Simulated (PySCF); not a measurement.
Gas-phase reaction: BH3 + HCl + F ⇌ BClF + 4 H

Energies from PySCF, thermal terms from the rigid-rotor harmonic-oscillator model, ideal gas at 1 bar. 'Table' is the NASA 1993 thermochemical table (part measured, part estimated). After a fit of one offset per element over all species, the range-separated, M06-2X, PBE0/def2-QZVP and CCSD(T)/def2-TZVPP enthalpies, where run, lie to one side of the table for BClF (+50 kJ/mol): a fault of the table's entry, another state or a shared error of the levels is possible; this was not checked at source. † marks an energy on the PBE0/def2-TZVP geometry and frequencies; other levels use their own. CCSD(T) freezes the core. 6-31G* has spherical d functions here. Open shells (unrestricted): F (multiplicity 2, electronic degeneracy 6), BClF (multiplicity 2), H (multiplicity 2); the rest are closed-shell singlets. Spin-orbit splitting is ignored; it lowers the true energy and changes the entropy of F. B3LYP is the form with VWN-RPA correlation. CCSD(T) isn't extrapolated to the basis-set limit; its ΔH°(298 K) is 490.9 kJ in def2-SVP and 527.7 kJ in def2-TZVPP. The harmonic model lacks anharmonicity and excited electronic states, which grow with temperature; levels with a mode under 35 cm⁻¹ are left out. The table's entry may be an old estimate for BH3, BClF (not checked at source).

log10 K (1 bar standard state):

```csv
T (K),table,B3LYP/6-31G*,BLYP/def2-TZVP†,CCSD(T)/def2-SVP†,CCSD(T)/def2-TZVPP†,M06-2X/def2-TZVP†
500,-38.4,-43.9,-42.0,-41.2,-45.1,-41.7
800,-19.7,-23.2,-22.0,-21.5,-23.9,-21.8
1000,-13.3,-16.2,-15.2,-14.8,-16.8,-15.1
2000,-0.4,-1.9,-1.4,-1.2,-2.2,-1.3
2500,2.3,1.1,1.4,1.6,0.8,1.5
```
Ten kJ in ΔG° is worth 1.04 decades in K at 500 K and 0.21 at 2500 K.
